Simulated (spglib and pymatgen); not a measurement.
**Cs₃ZnCl₅: a form to analyse**

```cif
data_Cl20Cs12Zn4
_chemical_formula_sum 'Cs12 Zn4 Cl20'
_space_group_name_H-M_alt 'I4/mcm'
_space_group_IT_number 140
_space_group_name_Hall '-I 4 2c'
_cell_length_a 9.26344
_cell_length_b 9.26344
_cell_length_c 14.50374
_cell_angle_alpha 90.000
_cell_angle_beta 90.000
_cell_angle_gamma 90.000
loop_
_atom_site_label
_atom_site_type_symbol
_atom_site_symmetry_multiplicity
_atom_site_Wyckoff_symbol
_atom_site_fract_x
_atom_site_fract_y
_atom_site_fract_z
_atom_site_occupancy
Cs1 Cs 8 h 0.16349 0.33651 0.00000 1
Cs2 Cs 4 a 0.00000 0.00000 0.25000 1
Zn1 Zn 4 b 0.00000 0.50000 0.25000 1
Cl1 Cl 16 l 0.36037 0.13963 0.15798 1
Cl2 Cl 4 c 0.00000 0.00000 0.00000 1
```

With the formal charges Cs +1, Zn +2, Cl -1, give the electrostatic site potentials and the Ewald energy per formula unit.

Ewald energy -49.56 eV per Cs3ZnCl5 (-4782 kJ/mol). Potentials: Cs (8h) -7.35 V, Cs (4a) -7.23 V, Zn (4b) -17.00 V, Cl (16l) 9.24 V, Cl (4c) 6.24 V (zero of potential: the cell average). This is the point-charge term alone, without repulsion, polarisation or covalency.

Structure: Materials Project mp-570262, relaxed with DFT. Analysis: spglib and pymatgen, 0.01 Å.
